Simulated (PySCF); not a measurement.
Homolysis of single bonds, series Ge Br-H. Gas-phase values, no solvent. Strings in code marks are SMILES.

Method: PySCF with ωB97X-D3(BJ)/def2-TZVP // B3LYP-D3(BJ)/def2-SVP. 

| species | highest occupied spin orbital (eV) | dipole moment (D) |
|---|---|---|
| whole molecule (`[Br][Ge]([Br])([Br])[Br]`) | – | 0.00 |
| whole molecule (`[Br][GeH]([Br])[Br]`) | – | 1.24 |
| radical fragment (`[Br][GeH][Br]`) | -9.26 | 1.74 |
| radical fragment (`[GeH2][Br]`) | -8.92 | 1.88 |
| radical fragment (`[GeH3]`) | -8.52 | 0.07 |
